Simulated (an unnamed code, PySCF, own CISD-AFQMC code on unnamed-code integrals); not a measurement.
Series SiXY, Y = amino, computed as singlets and as triplets. All species are isolated molecules in the gas phase. One relaxed conformer stands for each flexible species; it need not be the lowest. Strings in code marks are SMILES.

Quantity: adiabatic spin-state energy, in eV. HF references are unrestricted for open shells and restricted for singlets. The restricted reference of `B[Si]N`, `N[Si][AlH2]` and `N[SiH]` is unstable towards unrestricted orbitals. AFQMC values (own CISD-AFQMC code on the unnamed code integrals) carry a statistical error of up to ±0.015 eV (one standard error) and the bias of the phaseless constraint.

Level 1: composite: frozen-core CCSD(T) with HF/cc-pVQZ and the correlation energy extrapolated as X^-3 from cc-pVTZ and cc-pVQZ, plus phaseless AFQMC minus CCSD(T) in cc-pVDZ // PBE0-D3(BJ)/def2-TZVP (unnamed code)
Level 2: frozen-core CCSDT(Q)/cc-pVDZ // PBE0-D3(BJ)/def2-TZVP (unnamed code)
Level 3: PBE-D3(BJ)/def2-TZVP // PBE0-D3(BJ)/def2-TZVP (PySCF)
Level 4: M06-2X/6-31G* // PBE0-D3(BJ)/def2-TZVP (PySCF)

```csv
species,level 1,level 2,level 3,level 4
`B[Si]N`: multiplicity 3 minus multiplicity 1,[?],0.76,0.48,0.71
`N[Si][AlH2]`: multiplicity 3 minus multiplicity 1,0.78,0.83,[?],0.80
`N[Si]N`: multiplicity 3 minus multiplicity 1,2.52,[?],2.29,2.41
`N[SiH]`: multiplicity 3 minus multiplicity 1,1.80,[?],1.62,1.75
```

Problem. What belongs in the gaps?

Solution. 
- `B[Si]N`: multiplicity 3 minus multiplicity 1, level 1: 0.73
- `N[Si][AlH2]`: multiplicity 3 minus multiplicity 1, level 3: 0.59
- `N[Si]N`: multiplicity 3 minus multiplicity 1, level 2: 2.45
- `N[SiH]`: multiplicity 3 minus multiplicity 1, level 2: 1.79
